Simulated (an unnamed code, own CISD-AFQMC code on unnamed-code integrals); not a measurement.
CHCl, SMILES `[CH]Cl` (singlet; the order of the spin states depends on the level) (charge 0, multiplicity 1). This singlet lies 0.28 eV below the relaxed triplet at the level composite: frozen-core CCSD(T) with HF/cc-pVQZ and the correlation energy extrapolated as X^-3 from cc-pVTZ and cc-pVQZ, plus CCSDT(Q) minus CCSD(T) in cc-pVDZ // PBE0-D3(BJ)/def2-TZVP (unnamed code); other levels give the other order.

Z-matrix (Å, degrees):
```
C
H 1 1.1117
Cl 1 1.6816 2 102.35
```
Charge 0, spin multiplicity 1.

Frozen-core correlation energies in cc-pVDZ at a geometry from PBE0-D3(BJ)/def2-TZVP, on an HF energy of -497.82668 Ha (<S^2> = 0.00, restricted and unstable towards unrestricted orbitals). Wave-function levels are from the unnamed code, the walk from an own CISD-AFQMC code on the unnamed code integrals (time step 0.005/Ha, trial state from CCSD amplitudes, largest double 0.09).

```csv
level,correlation energy (mHa)
MP2,-247.4
CCSD,-278.3
CCSD(T),-287.1
CCSDTQ,-288.7
```

Task: What correlation energy does phaseless AFQMC give, and where does it lie among these levels?

Result: -288.3 ± 0.3 mHa (one standard error). AFQMC minus each level: MP2 -40.9 mHa, CCSD -10.0 mHa, CCSD(T) -1.3 mHa, CCSDTQ +0.4 mHa.
